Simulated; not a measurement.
# SiPb2 (model cell, started as cuprite): a soft mode frozen in, part 2 of 2

Aim: this structure of SiPb2 (model cell, started as cuprite) is to be tested for unstable modes, and one is followed downhill.

DFT PBE, scalar-relativistic, plane waves, PAW.

So far, highest frequency on the path or at a solved wavevector (cm⁻¹): step 2 (the dispersion) 262. Also lowest frequency on the path (cm⁻¹): step 2 -67.9.

The structure was built from a prototype and need not be the compound's stable phase.

## Step 5: Energy along the mode, all amplitudes (two of the runs are shown above)

An imaginary frequency means negative curvature, so the energy should fall and then rise again as anharmonic terms take over.

Numbers from this step:

| Quantity | Value |
| --- | --- |
| depth at the lowest point sampled | 133.5 meV/atom |
| largest atomic shift at that point | 0.6 Å |

Energy from the parent against largest atomic shift:

```csv
largest atomic shift (Å),energy from the parent (meV/atom)
0.000,0
0.040,-0.793
0.080,-3.16
0.140,-9.72
0.220,-24.9
0.320,-53.8
0.450,-96.0
0.600,-133
```

Displacement at unit largest shift by atom:

```csv
atom,x (Å),y (Å),z (Å),size
Si1,0.00,1.00,0.00,1.00
Si2,0.00,-1.00,0.00,1.00
Si3,0.00,1.00,0.00,1.00
Si4,0.00,-1.00,0.00,1.00
Pb5,0.44,-0.19,0.44,0.65
Pb6,-0.44,0.19,-0.44,0.65
Pb7,0.44,-0.19,-0.44,0.65
Pb8,-0.44,0.19,0.44,0.65
Pb9,-0.44,-0.19,-0.44,0.65
Pb10,0.44,0.19,0.44,0.65
Pb11,-0.44,-0.19,0.44,0.65
Pb12,0.44,0.19,-0.44,0.65
```

The lowest of the steps tried is the last one, at 0.6 Å, 133 meV/atom below the parent; the bottom of the well need not coincide with a step.

## Step 6: Relaxing from the distorted cell

Starting from the lowest point found, all atoms and the cell are let go, so that strain and other modes of the same symmetry can join in.

Input file input.yaml:

```yaml
crystal:
  lattice:
    - [6.1481006399, 6.1481006399, 0.0]
    - [6.1481006399, 0.0, 6.1481006399]
    - [6.1481006399, 0.0, -6.1481006399]
  atoms:
    - { symbol: Si, position: [0.0975911156, 0.9512044422, 0.9512044422] }
    - { symbol: Si, position: [-0.0975911156, 0.5487955578, 0.5487955578] }
    - { symbol: Si, position: [0.5975911156, 0.2012044422, 0.7012044422] }
    - { symbol: Si, position: [0.4024088844, 0.7987955578, 0.2987955578] }
    - { symbol: Pb, position: [0.231595738, 0.1774563528, 0.884202131] }
    - { symbol: Pb, position: [0.268404262, 0.5725436472, 0.365797869] }
    - { symbol: Pb, position: [0.731595738, 0.134202131, 0.9274563528] }
    - { symbol: Pb, position: [0.768404262, 0.615797869, 0.3225436472] }
    - { symbol: Pb, position: [0.231595738, 0.5909479091, 0.884202131] }
    - { symbol: Pb, position: [0.268404262, 0.1590520909, 0.365797869] }
    - { symbol: Pb, position: [0.731595738, 0.134202131, 0.3409479091] }
    - { symbol: Pb, position: [0.768404262, 0.615797869, 0.9090520909] }
kpoints:
  mp_grid: { grid: [6, 6, 6] }
hamiltonian:
  xc: pbe
scf:
  occupations: { method: methfessel_paxton, width: 0.2 }
output:
  forces: true
  stress: true
  eigenvalues: true
relax:
  adjacent_minimum: "off"
  f_tol: 0.002
  max_steps: 120
  cell: { stress_tol: 0.03 }
```

Started as:

```sh
dft run input.yaml --threads 8 --pin off --max-ram 14336MiB --backend cpu --events-out ev --progress --plain --runs-dir out
```

Numbers of over 12 decimals in the logs are rounded to 6 here.

What it wrote:

```text
[...]
Crystal: 12 atoms, lattice volume = 464.786 Å³
Basis set: ecut = 420 eV, 9185 PW (Γ), exchange–correlation on 120×120×120 points (8 copies of the dense FFT grid, shifted against one another)
Bands: 77, of which v1, the nominal top of the filled ones, is band 64 counted from 1 (63 counted from 0)
Symmetry: 16 space group operations
[...]
k-points: 30 of 216
[...]
SCF iter   1: F=—  HF=-97786.334877 eV  |F-HF|=—  |Δ(HF+E_count)|=         —  Δρ=1.85e-3  dr2=3.69e-2  ethr=1.77e-3  ⟨swp⟩=7.3  Hψ=9740  notcnv=0
[...]
SCF iter   8: F=-97786.336634 eV  HF=-97786.336634 eV  |F-HF|=4.93e-9  |Δ(HF+E_count)|=   8.93e-8  S|Δr|=    0.00e0  Δρ=1.71e-6  dr2=3.95e-8  ethr=7.81e-11  ⟨swp⟩=12.2  Hψ=11917  notcnv=0
SCF 1 converged in 8 iterations: F = -97786.336634 eV  dr2 = 3.95e-8
[...]
relax step   1: F+E_penalty+E_count = -97786.33663446 eV  Δ(F+E_penalty+E_count) = +0.000e0 eV  max|allowed force component| = 4.152e-1 eV/Å  Δτ_max = 0.0000 Å  P = -1.900 GPa  Ω = 464.786 Å³  (8 SCF iters, dr2 threshold 1.00e-7 eV, accepted)
Crystal: 12 atoms, lattice volume = 427.844 Å³
Basis set: ecut = 420 eV, 8303 PW (Γ), exchange–correlation on 120×120×120 points (8 copies of the dense FFT grid, shifted against one another)
[...]
SCF iter   7: F=-97787.316559 eV  HF=-97787.316559 eV  |F-HF|=2.32e-7  |Δ(HF+E_count)|=   2.95e-6  S|Δr|=    0.00e0  Δρ=1.11e-5  dr2=1.16e-6  ethr=9.37e-10  ⟨swp⟩=7.2  Hψ=11778  notcnv=0
the search or the solves at the SCF's close seem to have found levels that the self-consistency loop had missed (the run counts 1). By its estimate they hold under 1e-12 electrons; where the run keeps them, the occupations were computed again with them
SCF 2 converged in 7 iterations: F = -97787.316559 eV  dr2 = 1.16e-6
[...]
relax step   2: F+E_penalty+E_count = -97787.31655946 eV  Δ(F+E_penalty+E_count) = -9.799e-1 eV  max|allowed force component| = 1.366e-1 eV/Å  Δτ_max = 0.1947 Å  P = -0.022 GPa  Ω = 427.844 Å³  energy of the carried Pulay correction = +3.602e-3 eV  (7 SCF iters, dr2 threshold 1.20e-6 eV, accepted)
Crystal: 12 atoms, lattice volume = 420.797 Å³
Basis set: ecut = 420 eV, 8279 PW (Γ), exchange–correlation on 120×120×120 points (8 copies of the dense FFT grid, shifted against one another)
[...]
SCF iter   6: F=-97787.643092 eV  HF=-97787.643092 eV  |F-HF|=4.40e-8  |Δ(HF+E_count)|=   7.61e-6  S|Δr|=    0.00e0  Δρ=1.26e-5  dr2=8.02e-7  ethr=9.37e-10  ⟨swp⟩=8.4  Hψ=12644  notcnv=0
SCF 3 converged in 6 iterations: F = -97787.643092 eV  dr2 = 8.02e-7
[...]
relax step   3: F+E_penalty+E_count = -97787.64309166 eV  Δ(F+E_penalty+E_count) = -3.265e-1 eV  max|allowed force component| = 2.267e-1 eV/Å  Δτ_max = 0.1270 Å  P = +0.790 GPa  Ω = 420.797 Å³  energy of the carried Pulay correction = +4.323e-3 eV  (6 SCF iters, dr2 threshold 1.20e-6 eV, accepted)
[... from here on, the SCF cycles and remarks between the steps are left out ...]
relax step   4: F+E_penalty+E_count = -97787.76655914 eV  Δ(F+E_penalty+E_count) = -1.235e-1 eV  max|allowed force component| = 1.815e-1 eV/Å  Δτ_max = 0.0920 Å  P = -0.327 GPa  Ω = 422.560 Å³  energy of the carried Pulay correction = +4.142e-3 eV  (7 SCF iters, dr2 threshold 1.20e-6 eV, accepted)
relax step   5: F+E_penalty+E_count = -97787.86160043 eV  Δ(F+E_penalty+E_count) = -9.504e-2 eV  max|allowed force component| = 2.100e-1 eV/Å  Δτ_max = 0.0923 Å  P = -0.113 GPa  Ω = 414.142 Å³  energy of the carried Pulay correction = +5.015e-3 eV  (6 SCF iters, dr2 threshold 1.20e-6 eV, accepted)
relax step   6: F+E_penalty+E_count = -97788.03445096 eV  Δ(F+E_penalty+E_count) = -1.729e-1 eV  max|allowed force component| = 3.575e-1 eV/Å  Δτ_max = 0.1959 Å  P = +0.061 GPa  Ω = 400.064 Å³  energy of the carried Pulay correction = +6.514e-3 eV  (7 SCF iters, dr2 threshold 1.20e-6 eV, accepted)
relax step   7: F+E_penalty+E_count = -97788.43210918 eV  Δ(F+E_penalty+E_count) = -3.977e-1 eV  max|allowed force component| = 7.359e-1 eV/Å  Δτ_max = 0.1952 Å  P = +0.214 GPa  Ω = 386.884 Å³  energy of the carried Pulay correction = +7.962e-3 eV  (7 SCF iters, dr2 threshold 1.20e-6 eV, accepted)
relax step   8: F+E_penalty+E_count = -97789.18353969 eV  Δ(F+E_penalty+E_count) = -7.514e-1 eV  max|allowed force component| = 1.046e0 eV/Å  Δτ_max = 0.1943 Å  P = +0.568 GPa  Ω = 375.090 Å³  energy of the carried Pulay correction = +9.297e-3 eV  (7 SCF iters, dr2 threshold 1.20e-6 eV, accepted)
relax step   9: F+E_penalty+E_count = -97789.75473655 eV  Δ(F+E_penalty+E_count) = -5.712e-1 eV  max|allowed force component| = 8.353e-2 eV/Å  Δτ_max = 0.1939 Å  P = +1.843 GPa  Ω = 365.093 Å³  energy of the carried Pulay correction = +1.046e-2 eV  (7 SCF iters, dr2 threshold 1.20e-6 eV, accepted)
relax step  10: F+E_penalty+E_count = -97789.83079307 eV  Δ(F+E_penalty+E_count) = -7.606e-2 eV  max|allowed force component| = 5.051e-1 eV/Å  Δτ_max = 0.1213 Å  P = -0.890 GPa  Ω = 393.019 Å³  energy of the carried Pulay correction = +7.282e-3 eV  (7 SCF iters, dr2 threshold 1.20e-6 eV, accepted)
relax step  11: F+E_penalty+E_count = -97789.99682618 eV  Δ(F+E_penalty+E_count) = -1.660e-1 eV  max|allowed force component| = 1.252e-1 eV/Å  Δτ_max = 0.0604 Å  P = +0.062 GPa  Ω = 380.845 Å³  energy of the carried Pulay correction = +8.641e-3 eV  (6 SCF iters, dr2 threshold 1.20e-6 eV, accepted)
relax step  12: F+E_penalty+E_count = -97790.00607846 eV  Δ(F+E_penalty+E_count) = -9.252e-3 eV  max|allowed force component| = 1.721e-2 eV/Å  Δτ_max = 0.0400 Å  P = -0.128 GPa  Ω = 382.583 Å³  energy of the carried Pulay correction = +8.444e-3 eV  (6 SCF iters, dr2 threshold 9.80e-7 eV, accepted)
relax step  13: F+E_penalty+E_count = -97790.00934920 eV  Δ(F+E_penalty+E_count) = -3.271e-3 eV  max|allowed force component| = 4.423e-3 eV/Å  Δτ_max = 0.0104 Å  P = -0.023 GPa  Ω = 381.596 Å³  energy of the carried Pulay correction = +8.556e-3 eV  (6 SCF iters, dr2 threshold 1.12e-7 eV, accepted)
relax step  14: F+E_penalty+E_count = -97790.00942088 eV  Δ(F+E_penalty+E_count) = -7.168e-5 eV  max|allowed force component| = 1.013e-2 eV/Å  Δτ_max = 0.0029 Å  P = +0.020 GPa  Ω = 381.204 Å³  energy of the carried Pulay correction = +8.600e-3 eV  (6 SCF iters, dr2 threshold 1.22e-9 eV, accepted)
relax step  15: F+E_penalty+E_count = -97790.00942502 eV  Δ(F+E_penalty+E_count) = -4.146e-6 eV  max|allowed force component| = 7.399e-4 eV/Å  Δτ_max = 0.0006 Å  P = -0.000 GPa  Ω = 381.379 Å³  energy of the carried Pulay correction = +8.580e-3 eV  (5 SCF iters, dr2 threshold 6.42e-9 eV, accepted)
relax step  16: F+E_penalty+E_count = -97790.01549334 eV  Δ(F+E_penalty+E_count) = -6.068e-3 eV  max|allowed force component| = 7.227e-4 eV/Å  Δτ_max = 0.0000 Å  P = +0.023 GPa  Ω = 381.379 Å³  stress off target by 4.22e-2 GPa  SCF on the basis re-selected at this cell (its energy is not comparable with the rows above)  (6 SCF iters)
relax step  17: F+E_penalty+E_count = -97790.01559874 eV  Δ(F+E_penalty+E_count) = -1.054e-4 eV  max|allowed force component| = 2.317e-4 eV/Å  Δτ_max = 0.0022 Å  P = +0.003 GPa  Ω = 381.600 Å³  energy of the carried Pulay correction = -2.379e-5 eV  (6 SCF iters, dr2 threshold 4.45e-9 eV, accepted)
[...]
SCF iter   5: F=-97790.015622 eV  HF=-97790.015622 eV  |F-HF|=1.46e-11  |Δ(HF+E_count)|=  2.91e-11  S|Δr|=    0.00e0  Δρ=4.65e-8  dr2=1.58e-11  ethr=1.00e-12  ⟨swp⟩=8.0  Hψ=9414  notcnv=0
SCF 18 converged in 5 iterations: F = -97790.015622 eV  dr2 = 1.58e-11
relax step  18: F+E_penalty+E_count = -97790.01562207 eV  Δ(F+E_penalty+E_count) = -2.333e-5 eV  max|allowed force component| = 2.313e-4 eV/Å  Δτ_max = 0.0000 Å  P = +0.004 GPa  Ω = 381.600 Å³  stress off target by 5.91e-3 GPa  SCF on the basis re-selected at this cell (its energy is not comparable with the rows above)  (5 SCF iters)
[...]
SCF converged after 5 iterations
[...]
Free energy (F): -97790.015622 eV
[...]
Internal energy: -97790.004253 eV  (E = F + TS)
E sigma→0 (E₀):  -97790.012780 eV
Entropy (-TS):   -0.011369 eV (-0.947 meV/atom)
Fermi energy:    7.626885 eV
[...]
--- Forces (eV/Å), atoms counted from 1 ---
  atom   1  Si     0.00000000     0.00003524     0.00000000
  atom   2  Si     0.00000000    -0.00003524     0.00000000
  atom   3  Si    -0.00000000     0.00003524    -0.00000000
  atom   4  Si    -0.00000000    -0.00003524    -0.00000000
  atom   5  Pb     0.00008599    -0.00023131     0.00008599
  atom   6  Pb    -0.00008599     0.00023131    -0.00008599
  atom   7  Pb     0.00008599    -0.00023131    -0.00008599
  atom   8  Pb    -0.00008599     0.00023131     0.00008599
  atom   9  Pb    -0.00008599    -0.00023131    -0.00008599
  atom  10  Pb     0.00008599     0.00023131     0.00008599
  atom  11  Pb    -0.00008599    -0.00023131     0.00008599
  atom  12  Pb     0.00008599     0.00023131    -0.00008599
  max |Σ_I F_I| component: 6.94e-18 eV/Å
--- Stress (GPa, compression-positive) ---
        0.005915      -0.000000      -0.000000
        0.000000      -0.001322      -0.000000
       -0.000000      -0.000000       0.005915
  P = ⅓ Tr σ = 0.0035 GPa (0.035 kbar)
--- Band table (eV; the first three rows and the last of 30) ---
  k-point 0: bands = [... 60 lower, 6.5123, 6.7807, 7.4643, 8.1675, 8.1675, 8.2042, 8.6896, 8.9554, ... 9 higher]
  k-point 1: bands = [... 60 lower, 6.4558, 6.9076, 7.5116, 7.9231, 8.0731, 8.5765, 8.6643, 8.9173, ... 9 higher]
  k-point 2: bands = [... 60 lower, 6.4423, 7.2441, 7.4136, 7.5600, 7.9289, 8.3297, 8.7392, 9.0210, ... 9 higher]
  k-point 29: bands = [... 60 lower, 6.7718, 6.7718, 6.9992, 6.9992, 7.1290, 7.1290, 7.9263, 7.9263, ... 9 higher]
--- Relaxed structure (16 steps of the walk, 16 accepted, 2 SCFs on fresh bases) ---
  F+E_penalty+E_count = -97790.01562207 eV   max|allowed force component| = 2.313e-4 eV/Å   (the final SCF, on the basis selected at the relaxed cell)
  cell:  # Å, volume = 381.5996 Å³
    - [6.799506, 4.126892, 0]
    - [6.799506, 0, 6.799506]
    - [6.799506, 0, -6.799506]
  atoms:
    - { symbol: Si, position: [0.216833, 0.891583, 0.891583] }
    - { symbol: Si, position: [-0.216833, 0.608417, 0.608417] }
    - { symbol: Si, position: [0.716833, 0.141583, 0.641583] }
    - { symbol: Si, position: [0.283167, 0.858417, 0.358417] }
    - { symbol: Pb, position: [0.214332, 0.190822, 0.892834] }
    - { symbol: Pb, position: [0.285668, 0.559178, 0.357166] }
    - { symbol: Pb, position: [0.714332, 0.142834, 0.940822] }
    - { symbol: Pb, position: [0.785668, 0.607166, 0.309178] }
    - { symbol: Pb, position: [0.214332, 0.594847, 0.892834] }
    - { symbol: Pb, position: [0.285668, 0.155153, 0.357166] }
    - { symbol: Pb, position: [0.714332, 0.142834, 0.344847] }
    - { symbol: Pb, position: [0.785668, 0.607166, 0.905153] }
```

Elapsed: 5.1 min, on 8 threads of Arm Neoverse N1, shared host; peak memory 2.4 GiB.

Relaxation path:

```csv
step,energy less that of the first step (eV),largest force component (eV/Å),pressure (GPa),volume (Å³)
1,0.0000,0.4152,-1.90,464.79
2,-0.9799,0.1366,-0.02,427.84
3,-1.3065,0.2267,0.79,420.80
4,-1.4299,0.1815,-0.33,422.56
5,-1.5250,0.2100,-0.11,414.14
6,-1.6978,0.3575,0.06,400.06
7,-2.0955,0.7359,0.21,386.88
8,-2.8469,1.0464,0.57,375.09
9,-3.4181,0.0835,1.84,365.09
10,-3.4942,0.5051,-0.89,393.02
11,-3.6602,0.1252,0.06,380.84
12,-3.6694,0.0172,-0.13,382.58
13,-3.6727,0.0044,-0.02,381.60
14,-3.6728,0.0101,0.02,381.20
15,-3.6728,0.0007,0.00,381.38
16*,-3.6789,0.0007,0.02,381.38
17,-3.6790,0.0002,0.00,381.60
18*,-3.6790,0.0002,0.00,381.60
```

Relaxation steps marked * repeat the geometry before them on a plane-wave basis chosen anew for their cell, so energy and pressure can jump there.

Forces are held to the 16 operations that the run works with; a distortion that breaks them can't arise in this run.

```csv
cell as run,before,after,change
a (Å),8.695,7.954,-8.5 %
b (Å),8.695,9.616,+10.6 %
c (Å),8.695,9.616,+10.6 %
β (°),60.00,52.81,-12.0 %
γ (°),60.00,52.81,-12.0 %
volume (Å³/atom),38.73,31.80,-17.9 %
```

The atoms that moved most (Å, as changes of fractional coordinates times the final cell):

```csv
atom,dx,dy,dz,length
Si1,0.000,0.492,0.000,0.492
Si2,0.000,-0.492,0.000,0.492
Si4,0.000,-0.492,0.000,0.492
Si3,0.000,0.492,0.000,0.492
Pb6,-0.032,0.071,-0.032,0.085
Pb10,0.032,0.071,0.032,0.085
Pb11,-0.032,-0.071,0.032,0.085
Pb12,0.032,0.071,-0.032,0.085
```

Final coordinates:

```xyz
12
Lattice="6.7995 4.1269 0.0000 6.7995 0.0000 6.7995 6.7995 0.0000 -6.7995" Properties=species:S:1:pos:R:3 pbc="T T T"
Si   13.5990    0.8948    0.0000
Si    6.7995   -0.8948    0.0000
Si   10.1993    2.9583   -3.3998
Si   10.1993    1.1686    3.3998
Pb    8.8257    0.8845   -4.7733
Pb    8.1731    1.1789    1.3736
Pb   12.2254    2.9480   -5.4259
Pb   11.5728    3.2424    2.0262
Pb   11.5728    0.8845   -2.0262
Pb    5.4259    1.1789   -1.3736
Pb    8.1731    2.9480   -1.3736
Pb   15.6252    3.2424   -2.0262
```

This step gave:

| Property | Result |
| --- | --- |
| pressure | 0.003502 GPa |
| volume per atom | 31.80 Å³ |

The distorted start has space group I4_1/amd; the relaxation ends in I4_1/amd.

## Step 7: What came out

| Item | Value |
| --- | --- |
| unstable mode of the parent | q = (-0.5, -0.5, -0.5), 68i cm⁻¹ |
| depth at the lowest point sampled | 133 meV/atom |
| largest atomic shift at that point | 0.6 Å |
| space group reached (within 0.01 Å) | I4_1/amd |
| energy gained over the parent (first relaxation, on the mesh of the frozen mode) | 440 meV/atom |
| volume per atom, phase reached | 31.8 Å³ |

Along this mode the structure falls into I4_1/amd, 440 meV/atom below the parent. At the parent's cell the well is 133.5 meV/atom deep on the steps tried, with its lowest point at a shift of 0.6 Å. That is the last step tried, so the steps alone don't bracket the bottom of the well. Relaxing atoms and cell changes the gain by +306.25 meV/atom against the lowest step (energies at zero smearing). Most of the total comes from this relaxation. The modes of the phase reached were not computed on this path. Of the 6 patterns followed to their end from this parent, this one reaches the lowest energy. Each path keeps the symmetry of its pattern, so a lower phase may lie along a pattern not tried. With no gap, or one that is small against the smearing, the frequencies hang on the k mesh and the smearing, most of all near Kohn anomalies. The volume moved by more than a tenth on the k mesh of the start, so the energy gain is rough. Spin-orbit coupling is left out, which can matter for the heavy elements here. A phonon run warned that its eigensolver left some bands unconverged in a pass. The starting cell was built on a prototype and not taken from a measurement, so the phase need not exist.

[Logs are printed without paths, hosts, clocks, repeated set-up lines and the standing remarks that a program may print on its own settings, such as how far it seeks lower states.]

[Hosts, paths, dates, database ids (printed as entryN), source tags and the programs' standing remarks are cut or masked in the printed files.]
